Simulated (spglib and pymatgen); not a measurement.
Simulated powder pattern, Cu Kα, λ = 1.54184 Å (kinematic, ideal powder, no thermal factors, no anomalous dispersion; the 14 strongest lines at most, above 1 %, up to 2θ = 90°):

```json
[
 {"2θ (°)": "11.44", "I/Imax (%)": "48"},
 {"2θ (°)": "12.38", "I/Imax (%)": "100"},
 {"2θ (°)": "14.07", "I/Imax (%)": "43"},
 {"2θ (°)": "14.22", "I/Imax (%)": "82"},
 {"2θ (°)": "17.49", "I/Imax (%)": "68"},
 {"2θ (°)": "19.17", "I/Imax (%)": "56"},
 {"2θ (°)": "20.20", "I/Imax (%)": "70"},
 {"2θ (°)": "26.02", "I/Imax (%)": "35"},
 {"2θ (°)": "27.34", "I/Imax (%)": "37"},
 {"2θ (°)": "29.24", "I/Imax (%)": "53"},
 {"2θ (°)": "29.60", "I/Imax (%)": "43"},
 {"2θ (°)": "29.91", "I/Imax (%)": "46"},
 {"2θ (°)": "30.56", "I/Imax (%)": "47"},
 {"2θ (°)": "31.57", "I/Imax (%)": "44"}
]
```

Task: Pick the candidate that matches the pattern.
A) LiBH7N, Pnma (No. 62), a = 5.9984 Å, b = 4.5114 Å, c = 14.7056 Å, α = β = γ = 90.00°
B) RbLiH4N2, Pnma (No. 62), a = 7.8823 Å, b = 3.8783 Å, c = 11.7257 Å, α = β = γ = 90.00°
C) LiTeH12N4, P-1 (No. 2), a = 6.8585 Å, b = 7.3560 Å, c = 8.6477 Å, α = 76.64°, β = 66.71°, γ = 86.90°

Result: C, LiTeH12N4, P-1 (No. 2), a = 6.8585 Å, b = 7.3560 Å, c = 8.6477 Å, α = 76.64°, β = 66.71°, γ = 86.90°

Other candidates: LiBH7N, DFT-relaxed, Materials Project mp-1203555; RbLiH4N2, DFT-relaxed, Materials Project mp-510073.

Coordinates from mp-773582 of the Materials Project (computed, not measured). By spglib and pymatgen, symprec 0.01 Å.
